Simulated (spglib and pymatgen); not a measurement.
**Nb3Al2C in P4₁32**

```cif
data_C4Al8Nb12
_chemical_formula_sum 'Al8 Nb12 C4'
_space_group_name_H-M_alt 'P4132'
_space_group_IT_number 213
_space_group_name_Hall 'P 4bd 2ab 3'
_cell_length_a 7.13021
_cell_length_b 7.13021
_cell_length_c 7.13021
_cell_angle_alpha 90.000
_cell_angle_beta 90.000
_cell_angle_gamma 90.000
loop_
_atom_site_label
_atom_site_type_symbol
_atom_site_symmetry_multiplicity
_atom_site_Wyckoff_symbol
_atom_site_fract_x
_atom_site_fract_y
_atom_site_fract_z
_atom_site_occupancy
Al1 Al 8 c 0.06931 0.06931 0.06931 1
Nb1 Nb 12 d 0.12500 0.20464 0.45464 1
C1 C 4 a 0.37500 0.37500 0.37500 1
```

Question: How many optical modes are there at Γ, of which symmetry, and which show in IR and Raman spectra?

Answer: Point group 432, 24 atoms in the primitive cell, 72 modes. Γ = 2A1 + 4A2 + 6E + 10T1 + 8T2. Acoustic: T1. IR active: 9T1. Raman active: 2A1 + 6E + 8T2. Silent: 4A2. (Labels as in phonopy's character tables, standard setting.)

Structure: Materials Project mp-1190604, relaxed with DFT. Analysis: spglib and pymatgen, 0.01 Å.
